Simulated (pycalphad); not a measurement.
# Phase fractions of Ti-55.22Ta (wt.%)

Computed with pycalphad from the COST 507 light-alloy database (1999), at 1 atm. The data set is of 1999 and partly superseded. Phase fractions are per mole of atoms. Diffusion is slow at the low end, where real alloys seldom reach equilibrium.

```json
[
 {"T (°C)": "1977", "liquid": "1.000", "bcc": "-", "hcp": "-"},
 {"T (°C)": "1827", "liquid": "-", "bcc": "1.000", "hcp": "-"},
 {"T (°C)": "577", "liquid": "-", "bcc": "0.390", "hcp": "0.610"},
 {"T (°C)": "427", "liquid": "-", "bcc": "0.286", "hcp": "0.714"},
 {"T (°C)": "277", "liquid": "-", "bcc": "0.260", "hcp": "0.740"}
]
```
